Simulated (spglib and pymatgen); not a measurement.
```cif
data_CsFeMo2O8
_chemical_formula_sum 'Cs1 Fe1 Mo2 O8'
_space_group_name_H-M_alt 'P-3'
_space_group_IT_number 147
_space_group_name_Hall '-P 3'
_cell_length_a 5.69985
_cell_length_b 5.69985
_cell_length_c 8.33992
_cell_angle_alpha 90.000
_cell_angle_beta 90.000
_cell_angle_gamma 120.000
loop_
_atom_site_label
_atom_site_type_symbol
_atom_site_symmetry_multiplicity
_atom_site_Wyckoff_symbol
_atom_site_fract_x
_atom_site_fract_y
_atom_site_fract_z
_atom_site_occupancy
Cs1 Cs 1 b 0.00000 0.00000 0.50000 1
Fe1 Fe 1 a 0.00000 0.00000 0.00000 1
Mo1 Mo 2 d 0.33333 0.66667 0.20724 1
O1 O 2 d 0.33333 0.66667 0.41726 1
O2 O 6 g 0.10153 0.32367 0.14271 1
```

Task: Can this crystal be polar, piezoelectric or chiral, and how many independent tensor components has it?

Result: 
| Property | Result |
|---|---|
| Point group | -3 |
| Centre of inversion | yes |
| Chiral (Sohncke) group | no |
| Spontaneous polarisation | forbidden |
| Dielectric tensor | 2 independent; non-zero ε11, ε22, ε33 |
| Piezoelectric tensor | all zero |
| Elastic tensor | 7 independent; non-zero C11, C12, C13, C14, C15, C22, C23, C24, C25, C33, C44, C46, C55, C56, C66 |

(Cartesian frame: a along x, b in the xy plane; Voigt indices.)

Structure: Materials Project mp-1095445, relaxed with DFT. Worked out with spglib and pymatgen to 0.01 Å.
